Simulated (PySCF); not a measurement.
Gas-phase reaction: In(CH₃)₂NH₂ = InH + (CH₃)₂NH

Computed with PySCF and rigid-rotor harmonic-oscillator thermochemistry at 1 bar. † marks an energy on the PBE0/def2-TZVP geometry and frequencies; other levels use their own. MP2 and CCSD(T) freeze the core. All species are closed-shell singlets. B3LYP is the form with VWN-RPA correlation. In: scalar-relativistic def2 core potential, no spin-orbit coupling. In(CH₃)₂NH₂, InH: computed as isolated molecules; such fragments, hydroxides, amides, oligomers or adducts are transient or little studied in the gas. MP2 isn't extrapolated to the basis-set limit. CCSD(T) isn't extrapolated to the basis-set limit.

```tsv
level	ΔH°(298 K), kJ
B3LYP/def2-TZVP†	90
CCSD(T)/def2-SVP†	84
HF/def2-TZVP†	72
M06-2X/def2-TZVP†	128
MP2/def2-SVP†	?
PBE/def2-SVP	77
PBE/def2-TZVP†	109
LDA/def2-TZVP†	?
ωB97M-V/def2-TZVP†	?
ωB97X-V/def2-TZVP†	?
```

Question: Fill in the missing entries.

Answer: 
- MP2/def2-SVP†, ΔH°(298 K), kJ: 114
- LDA/def2-TZVP†, ΔH°(298 K), kJ: 134
- ωB97M-V/def2-TZVP†, ΔH°(298 K), kJ: 125
- ωB97X-V/def2-TZVP†, ΔH°(298 K), kJ: 126
